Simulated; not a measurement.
Reaction (SMILES): CO[Si](O)(OC)OC [hydroxy(trimethoxy)silane] + 7 [H][H] (H2) -> 3 C (CH4) + 4 O (H2O) + [SiH4] (SiH4)
Each molecule is optimised on its own at B3LYP-D3(BJ)/def2-TZVP, one conformer each, not searched for the lowest.

Property: energy of full hydrogenation (electronic energy difference), in eV. Valence correlation only, unless marked. Spin-orbit coupling is left out. Non-relativistic. CBS marks a two-point X^-3 extrapolation of the correlation energy; Hartree-Fock from the larger set. [CCSD(T)-MP2]/basis is that difference in the basis named.

Level to compare with: RI-MP2/CBS(aug-cc-pV(T+d)Z,aug-cc-pV(Q+d)Z)+[CCSD(T)-MP2]/aug-cc-pV(T+d)Z, -0.12 eV. It is a level with limits of its own, and the differences hold the functionals' basis error too.

Q: Rank these functionals by how close they come to RI-MP2/CBS(aug-cc-pV(T+d)Z,aug-cc-pV(Q+d)Z)+[CCSD(T)-MP2]/aug-cc-pV(T+d)Z, closest first: B3LYP/def2-TZVPD; CAM-B3LYP/def2-TZVPD; r2SCAN/def2-TZVPD.

A: CAM-B3LYP/def2-TZVPD (range-separated hybrid, -0.25 eV, difference -0.13), r2SCAN/def2-TZVPD (meta-GGA, 0.06 eV, difference 0.18), B3LYP/def2-TZVPD (global hybrid, -0.44 eV, difference -0.32)
